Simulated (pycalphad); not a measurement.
An equivalent pycalphad script:

```python
from pycalphad import Database, equilibrium, calculate, variables as v
import numpy as np
db = Database('COST507.tdb')
comps = ['TA', 'TI', 'VA']
phases = ['BCC_A2', 'HCP_A3', 'LIQUID']
eq = equilibrium(db, comps, phases, {v.X('TI'): 0.0253, v.T: np.arange(3500, 499, -50), v.P: 101325, v.N: 1}, output=['HM', 'SM'])
```

CALPHAD calculation (pycalphad, COST 507 light-alloy database (1999)), 1 atm. The data set is of 1999 and partly superseded. Phase fractions are per mole of atoms. Kinetics are ignored, which matters at the lower temperatures.

Results at three of the temperatures:

```
T = 2500.00 K, P = 101325 Pa, N = 1 mol of atoms
G = -189896 J/mol, H = 64932 J/mol, S = 101.93 J/(mol K)  (SER reference)
chemical potentials (J/mol): Ta -188566, Ti -241134
phase             fraction      x(Ta)      x(Ti)
BCC_A2              1.0000     0.9747     0.0253
```

```
T = 2200.00 K, P = 101325 Pa, N = 1 mol of atoms
G = -159947 J/mol, H = 54954 J/mol, S = 97.68 J/(mol K)  (SER reference)
chemical potentials (J/mol): Ta -158845, Ti -202419
phase             fraction      x(Ta)      x(Ti)
BCC_A2              1.0000     0.9747     0.0253
```

```
T = 500.00 K, P = 101325 Pa, N = 1 mol of atoms
G = -22220 J/mol, H = 5598 J/mol, S = 55.64 J/(mol K)  (SER reference)
chemical potentials (J/mol): Ta -22288, Ti -19597
phase             fraction      x(Ta)      x(Ti)
BCC_A2              1.0000     0.9747     0.0253
```

Changes of the phase set, refined by bisection:

| T (K) | phases above | phases below |
|---|---|---|
| 3250.7 | liquid | bcc + liquid |
| 3193.7 | bcc + liquid | bcc |

BCC_A2 is bcc.
